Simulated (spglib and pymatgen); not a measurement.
**CuAsSe: a form to analyse**

```yaml
crystal:
  lattice:
    - [11.74171, 0.00000, 0.00000]
    - [0.00000, 3.93416, 0.00000]
    - [0.00000, 0.00000, 5.56717]
  atoms:
    - { symbol: Cu, position: [0.83216, 0.25000, 0.08820] }
    - { symbol: Cu, position: [0.16784, 0.75000, 0.91180] }
    - { symbol: Cu, position: [0.66784, 0.75000, 0.58820] }
    - { symbol: Cu, position: [0.33216, 0.25000, 0.41180] }
    - { symbol: As, position: [0.98456, 0.25000, 0.35978] }
    - { symbol: As, position: [0.01544, 0.75000, 0.64022] }
    - { symbol: As, position: [0.51544, 0.75000, 0.85978] }
    - { symbol: As, position: [0.48456, 0.25000, 0.14022] }
    - { symbol: Se, position: [0.66712, 0.25000, 0.34229] }
    - { symbol: Se, position: [0.33288, 0.75000, 0.65771] }
    - { symbol: Se, position: [0.83288, 0.75000, 0.84229] }
    - { symbol: Se, position: [0.16712, 0.25000, 0.15771] }
```

Problem. Give it as an XYZ file.

Solution. 
```xyz
12
Lattice="11.7417 0.0000 0.0000 0.0000 3.9342 0.0000 0.0000 0.0000 5.5672" Properties=species:S:1:pos:R:3 pbc="T T T"
Cu     9.7710     0.9835     0.4910
Cu     1.9707     2.9506     5.0761
Cu     7.8416     2.9506     3.2746
Cu     3.9001     0.9835     2.2926
As    11.5604     0.9835     2.0030
As     0.1813     2.9506     3.5642
As     6.0521     2.9506     4.7865
As     5.6896     0.9835     0.7806
Se     7.8331     0.9835     1.9056
Se     3.9086     2.9506     3.6616
Se     9.7794     2.9506     4.6892
Se     1.9623     0.9835     0.8780
```

Structure: Materials Project mp-1102382, relaxed with DFT. Analysis: spglib and pymatgen, 0.01 Å.
